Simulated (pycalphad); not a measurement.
All values are pycalphad results on the COST 507 light-alloy database (1999) (1 atm), not direct measurements. No gas phase is included, though pure Al would boil below 3050 K. The data set is of 1999 and partly superseded. Diffusion is slow at the low end, where real alloys seldom reach equilibrium.

Question: How does the equilibrium phase assembly of Ta-5.003Al (wt.%) change on cooling from 3050 K to 500 K?

Answer: 
```csv
T (K),phases above,phases below
2689.6,LIQUID,BCC_A2 + LIQUID
2270.5,BCC_A2 + LIQUID,BCC_A2 + SIGMA
```
Changes were sought between steps of 50 K, so a narrower field can be missed.

Database names, with the compositions (at.%) that they take in these runs: SIGMA: Ta 72 Al 27. BCC_A2 is bcc.
